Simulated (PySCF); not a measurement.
**A small calculation by hand: dipole moment from atomic charges**

C₂H₂BFO₂, SMILES O=C1B(F)OC1. Atoms are numbered in the order given.

```xyz
8

O      1.2125    -1.6956     0.0000
C      0.3886    -0.8281     0.0000
C     -1.1658    -0.8458     0.0000
O     -1.2068     0.6190     0.0000
B      0.1443     0.7826     0.0000
F      0.7964     1.9182     0.0000
H     -1.6360    -1.2601    -0.9059
H     -1.6360    -1.2601     0.9059
```
Charge 0, spin multiplicity 1.

Geometry optimised at B3LYP-D3(BJ)/def2-SVP. This is a generated structure with no PubChem entry under its InChIKey; it may be hypothetical.

Charges (e) from PBE/def2-TZVP (PySCF):

```tsv
atom	ESP fit	IAO
O1	-0.394	-0.313
C2	0.327	0.227
C3	-0.069	-0.125
O4	-0.315	-0.388
B5	0.437	0.522
F6	-0.211	-0.259
H7	0.112	0.168
H8	0.112	0.168
```

The dipole moment of the full density is 1.76 D.

### Question
What dipole moment does each set of point charges give, and which comes closer to that of the density?

### Answer

μ = Σ q r, and 1 e Å = 4.8032 D.
ESP fit: Σ q r = (-0.362, -0.084, 0.000) e Å, |μ| = 1.78 D.
IAO: Σ q r = (-0.358, -0.303, 0.000) e Å, |μ| = 2.25 D.
ESP fit comes closer in size. Point charges leave out the atoms' own dipoles (lone pairs, polarised bonds); fits to the potential absorb them, partitions of the density don't.
